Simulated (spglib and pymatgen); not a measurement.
Simulated powder pattern, Cu Kα1, λ = 1.54056 Å (kinematic, ideal powder, no thermal factors, no anomalous dispersion; the 14 strongest lines at most, above 1 %, up to 2θ = 90°):

```json
[
 {"2θ (°)": "24.28", "I/Imax (%)": "42"},
 {"2θ (°)": "28.41", "I/Imax (%)": "49"},
 {"2θ (°)": "29.00", "I/Imax (%)": "68"},
 {"2θ (°)": "29.39", "I/Imax (%)": "98"},
 {"2θ (°)": "30.54", "I/Imax (%)": "23"},
 {"2θ (°)": "41.05", "I/Imax (%)": "28"},
 {"2θ (°)": "42.29", "I/Imax (%)": "59"},
 {"2θ (°)": "44.25", "I/Imax (%)": "55"},
 {"2θ (°)": "44.71", "I/Imax (%)": "100"},
 {"2θ (°)": "45.87", "I/Imax (%)": "22"},
 {"2θ (°)": "49.05", "I/Imax (%)": "37"},
 {"2θ (°)": "50.34", "I/Imax (%)": "45"},
 {"2θ (°)": "50.92", "I/Imax (%)": "18"},
 {"2θ (°)": "72.92", "I/Imax (%)": "22"}
]
```

### Question
Pick the candidate that matches the pattern.
A) V6Si5, Ibam (No. 72), a = 7.4475 Å, b = 15.8334 Å, c = 4.8021 Å, α = β = γ = 90.00°
B) Si4Rh3, Pnma (No. 62), a = 18.8317 Å, b = 3.6224 Å, c = 5.8281 Å, α = β = γ = 90.00°
C) SiSe2, P2₁/c (No. 14), a = 6.5028 Å, b = 17.3336 Å, c = 6.2540 Å, α = γ = 90.00°, β = 101.41°
D) La2Rh7, R-3m, hexagonal axes (No. 166), a = b = 5.3384 Å, c = 39.9513 Å, α = β = 90.00°, γ = 120.00°

### Answer
B, Si4Rh3, Pnma (No. 62), a = 18.8317 Å, b = 3.6224 Å, c = 5.8281 Å, α = β = γ = 90.00°

Other candidates: V6Si5, DFT-relaxed, Materials Project mp-976; La2Rh7, DFT-relaxed, Materials Project mp-1190346; SiSe2, DFT-relaxed, Materials Project mp-1250007.

Structure: Materials Project mp-540791, relaxed with DFT. (spglib and pymatgen; tolerance 0.01 Å.)
